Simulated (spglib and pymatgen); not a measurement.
Space group Pm-3m (No. 221); a = b = c = 4.019 Å, α = β = γ = 90.00°

| atom | site | symmetry | x | y | z |
|---|---|---|---|---|---|
| Hg | 1a | m-3m | 0.0000 | 0.0000 | 0.0000 |
| Pd | 3c | 4/mm.m | 0.0000 | 0.5000 | 0.5000 |

Problem. Generate every atomic position in the conventional cell.

Solution. 4 atoms, in fractional coordinates:

| atom | x | y | z |
|---|---|---|---|
| Hg | 0.0000 | 0.0000 | 0.0000 |
| Pd | 0.0000 | 0.5000 | 0.5000 |
| Pd | 0.5000 | 0.0000 | 0.5000 |
| Pd | 0.5000 | 0.5000 | 0.0000 |

The structure is the DFT-relaxed one (GGA, GGA+U or r2SCAN) of Materials Project entry mp-863720. Analysis: spglib and pymatgen, 0.01 Å.
